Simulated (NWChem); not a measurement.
```json
[
 {"": "A", "SMILES": "CO[Si@H](N)F", "formula": "CH6FNOSi", "geometry optimised at": "B3LYP/6-31G* (spherical d)"},
 {"": "B", "SMILES": "[Ga]([OH])([Cl])[CH3]", "formula": "CH4ClGaO", "geometry optimised at": "PBE0/def2-SVP"},
 {"": "C", "SMILES": "[F][Al]([Cl])[Br]", "formula": "AlBrClF", "geometry optimised at": "PBE0/def2-SVP"},
 {"": "D", "SMILES": "F/C=C(/Cl)[SiH2]F", "formula": "C2H3ClF2Si", "geometry optimised at": "PBE0/def2-SVP"}
]
```

Question: Rank by dipole moment, lowest first, as NWChem gives it at TPSS/6-311G**. Flexible species stand in one conformer each, which need not be the lowest.

Answer: C (0.51 D), B (1.50 D), D (1.86 D), A (2.51 D)
